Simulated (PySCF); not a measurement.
Gas-phase reaction: 2 InH3 + H2O = In2O + 4 H2

Computed with PySCF and rigid-rotor harmonic-oscillator thermochemistry at 1 bar. † marks an energy on the PBE0/def2-TZVP geometry and frequencies; other levels use their own. MP2 and CCSD(T) freeze the core. All species are closed-shell singlets. B3LYP is the form with VWN-RPA correlation. In: scalar-relativistic def2 core potential, no spin-orbit coupling. InH3: computed as isolated molecules; such fragments, hydroxides, amides, oligomers or adducts are transient or little studied in the gas. MP2 isn't extrapolated to the basis-set limit; its ΔH°(298 K) is -191.4 kJ in def2-SVP and -234.6 kJ in def2-TZVPP. CCSD(T) isn't extrapolated to the basis-set limit; its ΔH°(298 K) is -181.8 kJ in def2-SVP and -186.1 kJ in def2-TZVPP. The harmonic model lacks anharmonicity and excited electronic states, which grow with temperature; levels with a mode under 35 cm⁻¹ are left out. Soft modes under 120 cm⁻¹ make the harmonic entropy rough for In2O.

```
level               ΔE electronic, kJ  ΔH°(298 K), kJ  ΔS°(298 K), J/K  ΔG°(1600 K), kJ
------------------  -----------------  --------------  ---------------  ---------------
B3LYP/def2-TZVP†                 -215            -229              180             -548
CCSD(T)/def2-SVP†                -167            -182              180             -501
HF/def2-TZVP†                    -116            -130              180             -449
MP2/def2-TZVPP†                  -220            -235              180             -554
PBE/def2-SVP                     -196            -208              185             -533
PBE0/def2-TZVP                   -151            -165              180             -484
r2SCAN/def2-TZVP†                -183            -197              180             -516
ωB97X-V/def2-TZVP†               -140            -155              180             -474
```
ΔH° is lowest at MP2/def2-TZVPP† and highest at HF/def2-TZVP†. No reference value is set beside these.
